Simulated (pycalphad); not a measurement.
Source of the numbers: pycalphad with the COST 507 light-alloy database (1999); pressure 1 atm. The data set is of 1999 and partly superseded. Amounts are mole fractions of atoms.

Q: Give the equilibrium state of Li-70.26Al (wt.%) at 400 K.

A: AL2LI3, fraction 0.762, with 72.2 Al wt.%; AL4LI9, fraction 0.238, with 63.3 Al wt.%.

Q: Give the equilibrium state of Li-70.26Al (wt.%) at 925 K.

A: LIQUID, fraction 0.774, with 67.8 Al wt.%; ALLI, fraction 0.226, with 77.5 Al wt.%.

Database names, with the compositions (at.%) that they take in these runs: ALLI: Li 53-55 Al 45-47; AL2LI3: Li 60 Al 40; AL4LI9: Li 69 Al 31.
